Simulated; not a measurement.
# 1T-TiSTe monolayer in a perpendicular field

Wanted: the out-of-plane response of the 1T-TiSTe monolayer. A positive field points along +c.

Calculated with an electronic-structure code; plane-wave DFT, PBE-D3(BJ), built-in PAW.

## 1. Set-up

The cell holds 3 atoms: 1 Te, 1 Ti and 1 S. Its edges and angles: a = 3.580 Å, b = 3.580 Å, c = 37.772 Å, α = 90.0°, β = 90.0°, γ = 120.0°. Vacuum lies along c.

## 2. Relaxing the slab

The starting cell is a guess, so the in-plane lattice and the atoms are relaxed first, with the slab cut off from its images along the normal.

input.yaml

```yaml
crystal:
  lattice:
    - [3.58, 0.0, 0.0]
    - [-1.79, 3.1003709455, 0.0]
    - [0.0, 0.0, 37.7717493305]
  atoms:
    - { symbol: Te, position: [0.6666666667, 0.3333333333, 0.4553667835] }
    - { symbol: Ti, position: [0.0, 0.0, 0.5069313104] }
    - { symbol: S, position: [0.3333333333, 0.6666666667, 0.5446332165] }
  periodic: [true, true, false]
kpoints:
  mp_grid: { grid: [12, 12, 1] }
hamiltonian:
  xc: pbe
  dispersion: d3bj
scf:
  occupations: { method: fermi_dirac, width: 0.05 }
  convergence: { dr2_threshold: 1.0e-09 }
relax:
  f_tol: 0.004
  max_steps: 90
  cell: {}
output:
  write_potential: true
  write_density: true
  volumetric_format: npy
```

On the command line:

```sh
> dft run input.yaml --threads 2 --pin off --max-ram 3072MiB --backend cpu --events-out ev --progress --plain --runs-dir out
```

Numbers of over 12 decimals in the logs are rounded to 6 here.

Log:

```text
Warning: relax.cell: scf.convergence.dr2_threshold = 1e-9 eV is looser than the 1.67781781514e-10 eV advised for a relaxation that steers and ends on the stress (1e-10 eV for each atom of the cell: 3, times the square of relax.cell.stress_2d_tol = 0.05 N/m over 13.4 Å (the atoms' height at the walk's start and 5 Å past either face), 3.739e-2 GPa, over a crystal's default 0.05). What an SCF threshold leaves in a stress goes as its square root, and in the free energy as the threshold itself, and one threshold admits the most on a small cell: [figures from the program's tests cut] Set scf.convergence.dr2_threshold to 1.67781781514e-10 eV or tighter. [rest of the remark cut]
Engine: dft, x86_64-unknown-linux-gnu
Pseudopotentials: kind: paw
Pseudopotential: Te, paw, valence charge 16, recommended cutoff 420 eV (normal), Te.paw
Pseudopotential: Ti, paw, valence charge 12, recommended cutoff 420 eV (normal), Ti.paw
Pseudopotential: S, paw, valence charge 6, recommended cutoff 420 eV (normal), S.paw
Functional definition: PBE
  parameter kappa = 0.804
  parameter beta = 0.066725
  exchange = pbe_x(kappa = kappa, mu = beta*pi^2/3)
  correlation = pbe_c(beta = beta)
Crystal: 3 atoms, lattice volume = 419.241 Å³
Basis set: ecut = 420 eV, 8077 PW (Γ), exchange–correlation on 48×48×512 points (8 copies of the dense FFT grid, shifted against one another)
Bands: 21, of which v1, the nominal top of the filled ones, is band 17 counted from 1 (16 counted from 0)
Symmetry: 6 space group operations
Space group: P3m1 (ITA 156), of the structure as read, at distance tolerance 7.5e-5 Å
k-points: 19 of 144 (time reversal used)
Non-local potential: Te, projectors of the file, l = 0: 2, l = 1: 2, l = 2: 2, l = 3: 2
Non-local potential: Ti, projectors of the file, l = 0: 3, l = 1: 2, l = 2: 3, l = 3: 1
Non-local potential: S, projectors of the file, l = 0: 2, l = 1: 2, l = 2: 2
PAW form: soft (Blöchl's): semilocal exchange-correlation on the pseudo side does not see the compensation charge
PAW one-centre angular grid: Te, 590 points (default); XC on 64 Gauss nodes
PAW one-centre angular grid: Ti, 590 points (default); XC on 64 Gauss nodes
PAW one-centre angular grid: S, 110 points (default); XC on 64 Gauss nodes
Initial density: superposition of atomic densities (neutral atoms: chi_scale 0, normalization atom), corrected by the library's trained network
Initial wavefunctions: pseudopotential atomic-orbital guess
Functional: x = pbe(κ = 0.804, μ = 0.219515), c = pbe(β = 0.066725)
SCF iter   1: F=—  HF=-10385.547537 eV  |F-HF|=—  |Δ(HF+E_count)|=         —  Δρ=2.62e-3  dr2=4.96e-1  ethr=1.77e-3  ⟨swp⟩=13.8  Hψ=3002  notcnv=0
preconditioner: auto → LDOS  [metal: Δε(μ)=0.094 eV  Ē_g=6.225 eV  σ=0.050 eV  W_gap=0.43  n_scr=20 (ndim 8)  ℏωp=7.3 eV  f_vac=0.801  D(μ)=1.10/eV (n_scr^D=8)  β→1.0]
SCF iter   2: F=—  HF=-10385.719429 eV  |F-HF|=—  |Δ(HF+E_count)|=   1.72e-1  Δρ=8.79e-3  dr2=3.12e0  ethr=1.46e-3  ⟨swp⟩=4.0  Hψ=839  notcnv=0  recentre
SCF iter   3: F=—  HF=-10385.515097 eV  |F-HF|=—  |Δ(HF+E_count)|=   2.04e-1  Δρ=1.08e-3  dr2=4.21e-2  ethr=1.46e-3  ⟨swp⟩=3.4  Hψ=756  notcnv=0
SCF iter   4: F=—  HF=-10385.512146 eV  |F-HF|=—  |Δ(HF+E_count)|=   2.95e-3  Δρ=2.83e-4  dr2=5.94e-4  ethr=1.24e-4  ⟨swp⟩=2.1  Hψ=738  notcnv=0
SCF iter   5: F=—  HF=-10385.512332 eV  |F-HF|=—  |Δ(HF+E_count)|=   1.87e-4  Δρ=9.55e-5  dr2=1.23e-4  ethr=1.75e-6  ⟨swp⟩=3.8  Hψ=908  notcnv=0
SCF iter   6: F=—  HF=-10385.512348 eV  |F-HF|=—  |Δ(HF+E_count)|=   1.59e-5  Δρ=3.85e-5  dr2=9.80e-6  ethr=3.62e-7  ⟨swp⟩=2.8  Hψ=683  notcnv=0
SCF iter   7: F=—  HF=-10385.512354 eV  |F-HF|=—  |Δ(HF+E_count)|=   6.15e-6  Δρ=1.03e-5  dr2=7.72e-7  ethr=2.88e-8  ⟨swp⟩=2.6  Hψ=677  notcnv=0
SCF iter   8: F=—  HF=-10385.512414 eV  |F-HF|=—  |Δ(HF+E_count)|=   5.92e-5  Δρ=2.39e-6  dr2=1.98e-8  ethr=2.27e-9  ⟨swp⟩=3.2  Hψ=739  notcnv=0
SCF iter   9: F=—  HF=-10385.512414 eV  |F-HF|=—  |Δ(HF+E_count)|=   7.34e-8  Δρ=7.85e-7  dr2=2.97e-9  ethr=5.81e-11  ⟨swp⟩=4.1  Hψ=1030  notcnv=0
SCF iter  10: F=-10385.512414 eV  HF=-10385.512414 eV  |F-HF|=6.88e-9  |Δ(HF+E_count)|=   1.56e-8  Δρ=2.43e-7  dr2=3.06e-10  ethr=2.94e-12  ⟨swp⟩=11.3  Hψ=2818  notcnv=0
SCF 1 converged in 10 iterations: F = -10385.512414 eV  dr2 = 3.06e-10
  greatest PAW one-centre occupation: 0.999 electrons in one spin orbital (limit 2), on the Ti atom at site 1 (counted from 0), in its partial waves of l = 0
relax step   1: F+E_penalty+E_count = -10385.51241380 eV  Δ(F+E_penalty+E_count) = +0.000e0 eV  max|allowed force component| = 1.633e0 eV/Å  Δτ_max = 0.0000 Å  P = -3.609 N/m  Ω = 419.241 Å³  fix = [c, alpha, beta]  reactions: c -0.000 N/m  (10 SCF iters, accepted)
Crystal: 3 atoms, lattice volume = 416.480 Å³
Basis set: ecut = 420 eV, 8029 PW (Γ), exchange–correlation on 48×48×512 points (8 copies of the dense FFT grid, shifted against one another)
Initial density: handed on by an earlier stage of this run
Initial wavefunctions: those handed on with the density
iter 1 solved again at ethr=1.55e-3 eV; its pass at ethr=3.10e-3 eV (dr2=5.26e-1 eV) is discarded
SCF iter   1: F=—  HF=-10385.730149 eV  |F-HF|=—  |Δ(HF+E_count)|=         —  Δρ=6.98e-3  dr2=5.40e-1  ethr=1.55e-3  ⟨swp⟩=1.5  Hψ=3596  notcnv=0
preconditioner: auto → LDOS  [insulator: Δε(μ)=0.200 eV  Ē_g=6.517 eV  σ=0.050 eV  W_gap=0.75  n_scr=20 (ndim 8)  ℏωp=7.3 eV  f_vac=0.811  D(μ)=0.73/eV (n_scr^D=6)  ε∞_Penn≈2.2  β→1.0]
SCF iter   2: F=—  HF=-10385.839519 eV  |F-HF|=—  |Δ(HF+E_count)|=   1.09e-1  Δρ=1.12e-2  dr2=1.67e0  ethr=1.55e-3  ⟨swp⟩=4.5  Hψ=823  notcnv=0  defer=1  recentre
SCF iter   3: F=—  HF=-10385.672714 eV  |F-HF|=—  |Δ(HF+E_count)|=   1.67e-1  Δρ=2.88e-3  dr2=1.53e-1  ethr=1.55e-3  ⟨swp⟩=3.8  Hψ=810  notcnv=0
SCF iter   4: F=—  HF=-10385.658581 eV  |F-HF|=—  |Δ(HF+E_count)|=   1.41e-2  Δρ=5.63e-4  dr2=1.18e-3  ethr=4.50e-4  ⟨swp⟩=2.9  Hψ=731  notcnv=0
SCF iter   5: F=—  HF=-10385.658710 eV  |F-HF|=—  |Δ(HF+E_count)|=   1.29e-4  Δρ=2.12e-4  dr2=3.84e-4  ethr=3.47e-6  ⟨swp⟩=3.9  Hψ=887  notcnv=0
SCF iter   6: F=—  HF=-10385.658703 eV  |F-HF|=—  |Δ(HF+E_count)|=   7.27e-6  Δρ=4.93e-5  dr2=1.69e-5  ethr=1.13e-6  ⟨swp⟩=2.3  Hψ=547  notcnv=0
SCF iter   7: F=—  HF=-10385.658769 eV  |F-HF|=—  |Δ(HF+E_count)|=   6.66e-5  Δρ=9.75e-6  dr2=5.30e-7  ethr=4.96e-8  ⟨swp⟩=3.5  Hψ=810  notcnv=0
SCF iter   8: F=—  HF=-10385.658832 eV  |F-HF|=—  |Δ(HF+E_count)|=   6.26e-5  Δρ=3.45e-6  dr2=6.19e-8  ethr=1.56e-9  ⟨swp⟩=3.5  Hψ=940  notcnv=0
SCF iter   9: F=—  HF=-10385.658832 eV  |F-HF|=—  |Δ(HF+E_count)|=   1.93e-7  Δρ=7.82e-7  dr2=3.59e-9  ethr=1.82e-10  ⟨swp⟩=3.1  Hψ=761  notcnv=0
[...]
iter 1 solved again at ethr=1.32e-4 eV; its pass at ethr=3.10e-3 eV (dr2=4.50e-2 eV) is discarded
SCF iter   1: F=—  HF=-10385.717045 eV  |F-HF|=—  |Δ(HF+E_count)|=         —  Δρ=2.19e-3  dr2=4.35e-2  ethr=1.32e-4  ⟨swp⟩=2.2  Hψ=3378  notcnv=0
preconditioner: auto → LDOS  [metal: Δε(μ)=0.073 eV  Ē_g=6.659 eV  σ=0.050 eV  W_gap=0.33  n_scr=20 (ndim 8)  ℏωp=7.3 eV  f_vac=0.805  D(μ)=1.36/eV (n_scr^D=8)  β→1.0]
SCF iter   2: F=—  HF=-10385.712571 eV  |F-HF|=—  |Δ(HF+E_count)|=   4.47e-3  Δρ=1.04e-3  dr2=9.50e-3  ethr=1.28e-4  ⟨swp⟩=3.2  Hψ=688  notcnv=0
SCF iter   3: F=—  HF=-10385.711820 eV  |F-HF|=—  |Δ(HF+E_count)|=   7.52e-4  Δρ=2.32e-4  dr2=7.24e-4  ethr=2.79e-5  ⟨swp⟩=3.1  Hψ=778  notcnv=0
SCF iter   4: F=—  HF=-10385.711807 eV  |F-HF|=—  |Δ(HF+E_count)|=   1.27e-5  Δρ=1.23e-4  dr2=4.12e-4  ethr=2.13e-6  ⟨swp⟩=3.5  Hψ=839  notcnv=0
SCF iter   5: F=—  HF=-10385.711767 eV  |F-HF|=—  |Δ(HF+E_count)|=   4.06e-5  Δρ=3.50e-5  dr2=5.00e-6  ethr=1.21e-6  ⟨swp⟩=2.4  Hψ=490  notcnv=0
SCF iter   6: F=—  HF=-10385.711760 eV  |F-HF|=—  |Δ(HF+E_count)|=   6.46e-6  Δρ=1.67e-5  dr2=1.18e-6  ethr=1.47e-8  ⟨swp⟩=3.5  Hψ=883  notcnv=0
SCF iter   7: F=—  HF=-10385.711819 eV  |F-HF|=—  |Δ(HF+E_count)|=   5.92e-5  Δρ=4.15e-6  dr2=4.87e-8  ethr=3.48e-9  ⟨swp⟩=3.1  Hψ=822  notcnv=0
SCF iter   8: F=—  HF=-10385.711819 eV  |F-HF|=—  |Δ(HF+E_count)|=   2.18e-7  Δρ=1.02e-6  dr2=5.46e-9  ethr=1.43e-10  ⟨swp⟩=3.1  Hψ=847  notcnv=0
SCF iter   9: F=-10385.711819 eV  HF=-10385.711819 eV  |F-HF|=7.06e-9  |Δ(HF+E_count)|=   2.88e-8  Δρ=3.00e-7  dr2=3.67e-10  ethr=2.94e-12  ⟨swp⟩=12.8  Hψ=3183  notcnv=0
SCF 3 converged in 9 iterations: F = -10385.711819 eV  dr2 = 3.67e-10
relax step   3: F+E_penalty+E_count = -10385.71181948 eV  Δ(F+E_penalty+E_count) = -5.299e-2 eV  max|allowed force component| = 3.496e-2 eV/Å  Δτ_max = 0.0854 Å  P = -0.305 N/m  Ω = 411.580 Å³  energy of the carried Pulay correction = +1.286e-4 eV  fix = [c, alpha, beta]  reactions: c -0.000 N/m  (9 SCF iters, accepted)
[...]
relax step   4: F+E_penalty+E_count = -10385.71238896 eV  Δ(F+E_penalty+E_count) = -5.695e-4 eV  max|allowed force component| = 2.343e-2 eV/Å  Δτ_max = 0.0023 Å  P = -0.077 N/m  Ω = 409.795 Å³  energy of the carried Pulay correction = +1.589e-4 eV  fix = [c, alpha, beta]  reactions: c -0.000 N/m  (7 SCF iters, accepted)
[...]
relax step   5: F+E_penalty+E_count = -10385.71249644 eV  Δ(F+E_penalty+E_count) = -1.075e-4 eV  max|allowed force component| = 3.799e-3 eV/Å  Δτ_max = 0.0031 Å  P = +0.025 N/m  Ω = 408.586 Å³  energy of the carried Pulay correction = +1.795e-4 eV  fix = [c, alpha, beta]  reactions: c +0.000 N/m  (7 SCF iters, accepted)
Initial wavefunctions: pseudopotential atomic-orbital guess (no wavefunctions were taken with the density)
iter 1 solved again at ethr=1.09e-6 eV; its pass at ethr=3.10e-3 eV (dr2=3.71e-4 eV) is discarded
SCF iter   1: F=—  HF=-10385.712254 eV  |F-HF|=—  |Δ(HF+E_count)|=         —  Δρ=9.15e-6  dr2=4.86e-8  ethr=1.09e-6  ⟨swp⟩=5.4  Hψ=4666  notcnv=0
eigensolver tolerance schedule: the retry pair's looser diagonalisation over-reported the residual by 7634.80 of it (diagonalisation noise at an unbounded share of the residual, at the tolerance the schedule requests for it); recorded, not acted on — ethr = c·dr2/N_el stays at c = 1.0e-1
preconditioner: auto → LDOS  [metal: Δε(μ)=0.070 eV  Ē_g=6.641 eV  σ=0.050 eV  W_gap=0.32  n_scr=20 (ndim 8)  ℏωp=7.3 eV  f_vac=0.806  D(μ)=1.38/eV (n_scr^D=8)  β→1.0]
SCF iter   2: F=—  HF=-10385.712295 eV  |F-HF|=—  |Δ(HF+E_count)|=   4.08e-5  Δρ=2.32e-6  dr2=2.90e-8  ethr=1.43e-10  ⟨swp⟩=5.2  Hψ=1358  notcnv=0
SCF iter   3: F=—  HF=-10385.712295 eV  |F-HF|=—  |Δ(HF+E_count)|=   8.44e-9  Δρ=1.15e-6  dr2=4.67e-8  ethr=8.52e-11  ⟨swp⟩=2.9  Hψ=794  notcnv=0
SCF iter   4: F=—  HF=-10385.712295 eV  |F-HF|=—  |Δ(HF+E_count)|=   4.54e-9  Δρ=6.17e-7  dr2=1.46e-9  ethr=8.52e-11  ⟨swp⟩=2.8  Hψ=557  notcnv=0
SCF iter   5: F=-10385.712295 eV  HF=-10385.712295 eV  |F-HF|=2.46e-9  |Δ(HF+E_count)|=   5.89e-9  Δρ=1.56e-7  dr2=1.03e-10  ethr=2.94e-12  ⟨swp⟩=16.0  Hψ=3535  notcnv=0
SCF 6 converged in 5 iterations: F = -10385.712295 eV  dr2 = 1.03e-10
relax step   6: F+E_penalty+E_count = -10385.71229515 eV  Δ(F+E_penalty+E_count) = +2.013e-4 eV  max|allowed force component| = 3.845e-3 eV/Å  Δτ_max = 0.0000 Å  P = +0.027 N/m  Ω = 408.586 Å³  fix = [c, alpha, beta]  reactions: c +0.000 N/m  stress off target by 2.71e-2 N/m on what of the cell is left free  SCF on the basis re-selected at this cell (its energy is not comparable with the rows above)  (5 SCF iters)
basis re-selected at this cell: Δ(F+E_penalty+E_count) = +2.013e-4 eV, ΔP = +0.002 N/m vs the last step (what re-selecting the basis moved, of the pressure what is left beyond the Pulay correction that the steps carried, after the strain that the cell walked since its last selection, with what the two solves' SCF thresholds leave and, on support functions, any second-order correction that the steps lacked; it is no m [...]
WARN: The output density's exchange-correlation potential varies sharply where the density is thin. Do not read a vacuum level from v_tot or v_xc, or from such a field of the output density. On a cell that repeats whose density bears no net charge and no dipole along the vacuum's axis use v_es (v_loc + v_h of the components); under efield.dipole_correction with no amplitude use v_es + v_field, which holds any externa [...]
SCF converged after 5 iterations
Free energy (F): -10385.712295 eV
Harris-Foulkes:  -10385.712295 eV  (|F-HF|=2.46e-9)
Internal energy: -10385.701172 eV  (E = F + TS)
E sigma→0 (E₀):  -10385.706734 eV
Entropy (-TS):   -0.011123 eV (-3.708 meV/atom)
Fermi energy:    -4.854017 eV
--- Per-component energies (eV) ---
  E_band       = -934.637601
  E_kinetic    = 560.335376
  E_local      = -78649.827788  (includes V_loc(G=0)·N_el)
  E_nonlocal   = -274.399215
  E_hartree    = 39149.482529
  E_xc         = -319.734164
  E_vxc        = -314.627160  (∫ρ·V_xc dr)
  E_paw        = -6309.866498  (= ΣΔE_a)
  E_vpaw       = -555.083725  (= ΣTr[D̂ρ^β])
  E_aug_tail   = -0.000057  (compensation charges beyond the density's cutoff)
  E_ewald      = 35459.263459
  E_disp       = -0.954816  (pairwise vdW)
  E_smearing   = -0.011123  (= −TS)
  E_closure    = -0.000000  (closes the sum)
  Σ components = -10385.712295   (vs F -10385.712295, Δ=0.00e0)
--- Forces (eV/Å), atoms counted from 1 ---
  atom   1  Te    -0.00000000     0.00000000    -0.00062716
  atom   2  Ti     0.00000000    -0.00000000    -0.00321751
  atom   3  S      0.00000000    -0.00000000     0.00384516
  max |Σ_I F_I| component: 4.84e-7 eV/Å
--- 2D stress c σ (N/m, compression-positive) ---
        0.027092       0.000000      -0.000000
        0.000000       0.027092       0.000000
       -0.000000       0.000000       0.000000
  P = ½ c Tr σ = 0.0271 N/m
--- Band table (eV; the first three rows and the last of 19) ---
  k-point 0: bands = [... 13 lower, -7.8773, -7.0810, -4.5911, -4.5911, -3.8381, -3.7967, -3.7967, -1.3355]
  k-point 1: bands = [... 13 lower, -7.8652, -6.8876, -4.9967, -4.7954, -4.2282, -3.6365, -3.4773, -1.7857]
  k-point 2: bands = [... 13 lower, -7.8413, -6.6845, -6.0688, -5.1310, -4.4120, -3.4704, -3.4547, -2.2889]
  k-point 18: bands = [... 13 lower, -9.1175, -8.0937, -7.5024, -7.1920, -3.9304, -3.8526, -3.7898, -2.4953]
  the weakly bound empty levels are not read free of the cell's end (no_gap_told)
--- Relaxed structure (5 steps of the walk, 5 accepted, 1 SCFs on fresh bases) ---
  F+E_penalty+E_count = -10385.71229515 eV   max|allowed force component| = 3.845e-3 eV/Å   (the final SCF, on the basis selected at the relaxed cell)
  cell:  # Å, volume = 408.5862 Å³
    - [3.534215, -3.3887535533487537e-18, 0]
    - [-1.767108, 3.060720, 0]
    - [0, 0, 37.7717493305]
  atoms:
    - { symbol: Te, position: [0.666667, 0.333333, 0.457657] }
    - { symbol: Ti, position: [9.750439807969711e-19, 0, 0.508180] }
    - { symbol: S, position: [0.333333, 0.666667, 0.541095] }
```

It took 33 s on 2 threads of Intel Xeon Platinum 8559C (Emerald Rapids), shared host; peak memory 0.71 GiB.

Relaxation path:

| step | energy less that of the first step (eV) | largest force component (eV/Å) | volume (Å³) |
| --- | --- | --- | --- |
| 1 | 0.0000 | 1.6332 | 419.24 |
| 2 | -0.1464 | 0.9529 | 416.48 |
| 3 | -0.1994 | 0.0350 | 411.58 |
| 4 | -0.2000 | 0.0234 | 409.80 |
| 5 | -0.2001 | 0.0038 | 408.59 |
| 6* | -0.1999 | 0.0038 | 408.59 |

Relaxation steps marked * repeat the geometry before them on a plane-wave basis chosen anew for their cell, so energy and pressure can jump there.

The run keeps the 6 symmetry operations that it works with, so distortions that break them were not tested.

| cell as run | before | after | change |
| --- | --- | --- | --- |
| a (Å) | 3.580 | 3.534 | -1.3 % |
| b (Å) | 3.580 | 3.534 | -1.3 % |

The atoms that moved most (Å, along periodic axes as changes of fractional coordinates times the final cell, across vacuum about the mean position):

| atom | dx | dy | dz | length |
| --- | --- | --- | --- | --- |
| S3 | 0.000 | 0.000 | -0.134 | 0.134 |
| Te1 | 0.000 | 0.000 | 0.086 | 0.086 |
| Ti2 | 0.000 | 0.000 | 0.047 | 0.047 |

The relaxed structure:

```xyz
3
Lattice="3.5342 0.0000 0.0000 -1.7671 3.0607 0.0000 0.0000 0.0000 37.7717" Properties=species:S:1:pos:R:3
Te    1.7671    1.0202   17.2865
Ti    0.0000    0.0000   19.1948
S     0.0000    2.0405   20.4381
```

This step gave:

```yaml
energy_at_zero_smearing: -10385.7067 eV
```

The lattice constant a goes from 3.580 to 3.534 Å.

[end of part 1 of 2]

[Logs are printed without paths, hosts, clocks, repeated set-up lines and the standing remarks that a program may print on its own settings, such as how far it seeks lower states.]

[Hosts, paths, dates, database ids (printed as entryN), source tags and the programs' standing remarks are cut or masked in the printed files.]

[Maps of the electrostatic potential energy from the program leave out the sawtooth potential of an applied field or a dipole correction, so their vacuum need not be flat; planar profiles and work functions include it.]
